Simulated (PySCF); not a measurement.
H₈Al₂N₂O₄, singlet, at a GFN2-xTB geometry (such geometries of metal compounds can be far from the true shape); DF-PBE0/6-31G in PySCF.

Here is a job for PySCF.
```python
from pyscf import gto, scf, dft

mol = gto.Mole()
mol.atom = '''
    Al    1.361965   -0.004885   -0.041981
    Al   -1.366938   -0.008504    0.017313
    N    -0.002837    1.391196    0.061003
    H    -0.021116    2.040144   -0.717481
    H     0.015370    1.947412    0.908232
    O     2.161045   -0.063053    1.396695
    H     2.595439   -0.089847    2.231840
    O     2.072465    0.056784   -1.526254
    H     2.436706    0.093103   -2.393959
    N    -0.001595   -1.405879   -0.059103
    H    -0.018061   -1.984866   -0.891048
    H     0.015632   -2.033699    0.736605
    O    -2.100701   -0.074332    1.490045
    H    -2.503077   -0.111189    2.340700
    O    -2.144066    0.056507   -1.433086
    H    -2.540780    0.105353   -2.285814
'''
mol.basis = '6-31g'
mol.charge = 0
mol.spin = 0
mol.verbose = 4
mol.build()

mf = dft.RKS(mol)
mf.xc = 'pbe0'
mf.level_shift = 0.1
mf.max_cycle = 100
mf = mf.density_fit(auxbasis='def2-universal-jkfit')
mf.kernel()
```

What does PySCF print? Leave out banner, timings and long lists.


```
PySCF version 2.14.0

[INPUT] verbose = 4
[INPUT] num. atoms = 16
[INPUT] num. electrons = 80
[INPUT] charge = 0
[INPUT] spin (= nelec alpha-beta = 2S) = 0
[INPUT] symmetry False subgroup None
[INPUT] Mole.unit = angstrom
[INPUT] Symbol           X                Y                Z      unit          X                Y                Z       unit  Magmom
[INPUT]  1 Al     1.361965000000  -0.004885000000  -0.041981000000 AA    2.573740841243  -0.009231312119  -0.079332592435 Bohr   0.0
[INPUT]  2 Al    -1.366938000000  -0.008504000000   0.017313000000 AA   -2.583138449261  -0.016070230963   0.032716828395 Bohr   0.0
[INPUT]  3 N     -0.002837000000   1.391196000000   0.061003000000 AA   -0.005361153015   2.628979425590   0.115278962777 Bohr   0.0
[INPUT]  4 H     -0.021116000000   2.040144000000  -0.717481000000 AA   -0.039903456846   3.855313414675  -1.355842589579 Bohr   0.0
[INPUT]  5 H      0.015370000000   1.947412000000   0.908232000000 AA    0.029045090535   3.680075331691   1.716309737566 Bohr   0.0
[INPUT]  6 O      2.161045000000  -0.063053000000   1.396695000000 AA    4.083783192861  -0.119152901332   2.639371029549 Bohr   0.0
[INPUT]  7 H      2.595439000000  -0.089847000000   2.231840000000 AA    4.904668883015  -0.169786223114   4.217566353849 Bohr   0.0
[INPUT]  8 O      2.072465000000   0.056784000000  -1.526254000000 AA    3.916391252747   0.107306208257  -2.884202056522 Bohr   0.0
[INPUT]  9 H      2.436706000000   0.093103000000  -2.393959000000 AA    4.604706986084   0.175939171375  -4.523926863438 Bohr   0.0
[INPUT] 10 N     -0.001595000000  -1.405879000000  -0.059103000000 AA   -0.003014113169  -2.656726274277  -0.111688483140 Bohr   0.0
[INPUT] 11 H     -0.018061000000  -1.984866000000  -0.891048000000 AA   -0.034130343536  -3.750853133961  -1.683836683841 Bohr   0.0
[INPUT] 12 H      0.015632000000  -2.033699000000   0.736605000000 AA    0.029540198779  -3.843134129802   1.391981711985 Bohr   0.0
[INPUT] 13 O     -2.100701000000  -0.074332000000   1.490045000000 AA   -3.969749559600  -0.140467122291   2.815776963278 Bohr   0.0
[INPUT] 14 H     -2.503077000000  -0.111189000000   2.340700000000 AA   -4.730129998698  -0.210116758064   4.423281939769 Bohr   0.0
[INPUT] 15 O     -2.144066000000   0.056507000000  -1.433086000000 AA   -4.051697532992   0.106782754121  -2.708140052948 Bohr   0.0
[INPUT] 16 H     -2.540780000000   0.105353000000  -2.285814000000 AA   -4.801378342772   0.199088316401  -4.319562431697 Bohr   0.0

nuclear repulsion = 583.933144451016
number of shells = 60
number of NR pGTOs = 256
number of NR cGTOs = 96
basis = 6-31g
ecp = {}

******** <class 'pyscf.df.df_jk.DFRKS'> ********
method = DFRKS
initial guess = minao
damping factor = 0
level_shift factor = 0.1
DIIS = <class 'pyscf.scf.diis.CDIIS'>
diis_start_cycle = 1
diis_space = 8
diis_damp = 0
SCF conv_tol = 1e-09
SCF conv_tol_grad = None
SCF max_cycles = 100
direct_scf = False
XC library pyscf.dft.libxc version 7.1.2
    S. Lehtola, C. Steigemann, M. J. T. Oliveira, and M. A. L. Marques,  SoftwareX 7, 1–5 (2018)
XC functionals = pbe0
    C. Adamo and V. Barone,  J. Chem. Phys. 110, 6158 (1999)
    M. Ernzerhof and G. E. Scuseria,  J. Chem. Phys. 110, 5029 (1999)
radial grids:
    Treutler-Ahlrichs [JCP 102, 346 (1995); DOI:10.1063/1.469408] (M4) radial grids

becke partition: Becke, JCP 88, 2547 (1988); DOI:10.1063/1.454033
pruning grids: <function nwchem_prune>
grids dens level: 3
symmetrized grids: False
atomic radii adjust function: <function treutler_atomic_radii_adjust>
small_rho_cutoff = 0
Set gradient conv threshold to 3.16228e-05
Initial guess from minao.
tot grids = 200960
******** <class 'pyscf.df.df.DF'> ********
auxbasis = def2-universal-jkfit
init E= -900.343136804932
  HOMO = -0.321526597094422  LUMO = -0.00801638060203724  gap/eV = 8.53105
cycle= 1 E= -899.166782954841  delta_E= 1.18  |g|= 1.47  |ddm|= 3.63
  HOMO = -0.0946917347400396  LUMO = 0.16991980352457  gap/eV = 7.20045
cycle= 2 E= -899.012074625398  delta_E= 0.155  |g|= 1.76  |ddm|= 2.54
  HOMO = -0.268152357930147  LUMO = 0.137050986874927  gap/eV = 11.02614
cycle= 3 E= -899.574698907209  delta_E= -0.563  |g|= 0.149  |ddm|= 1.23
  HOMO = -0.276370968987306  LUMO = 0.13406411045514  gap/eV = 11.16851
cycle= 4 E= -899.579341279386  delta_E= -0.00464  |g|= 0.0511  |ddm|= 0.197
  HOMO = -0.271701361399582  LUMO = 0.136566652311903  gap/eV = 11.10954
cycle= 5 E= -899.579908800843  delta_E= -0.000568  |g|= 0.00838  |ddm|= 0.0427
  HOMO = -0.270466403663509  LUMO = 0.137380695778034  gap/eV = 11.09808
cycle= 6 E= -899.579923491859  delta_E= -1.47e-05  |g|= 0.00204  |ddm|= 0.00936
  HOMO = -0.270475963148911  LUMO = 0.137354655054518  gap/eV = 11.09764
cycle= 7 E= -899.579924387988  delta_E= -8.96e-07  |g|= 0.000161  |ddm|= 0.00204
  HOMO = -0.270477211527185  LUMO = 0.137358963071784  gap/eV = 11.09779
cycle= 8 E= -899.579924401194  delta_E= -1.32e-08  |g|= 2.96e-05  |ddm|= 0.000376
  HOMO = -0.270477264776726  LUMO = 0.137359583829571  gap/eV = 11.09781
cycle= 9 E= -899.579924401713  delta_E= -5.19e-10  |g|= 2.43e-05  |ddm|= 8.55e-05
  HOMO = -0.270477393092905  LUMO = 0.0373596086268042  gap/eV = 8.37667
Extra cycle  E= -899.579924401609  delta_E= 1.05e-10  |g|= 3.61e-05  |ddm|= 4.9e-05
converged SCF energy = -899.579924401609
```
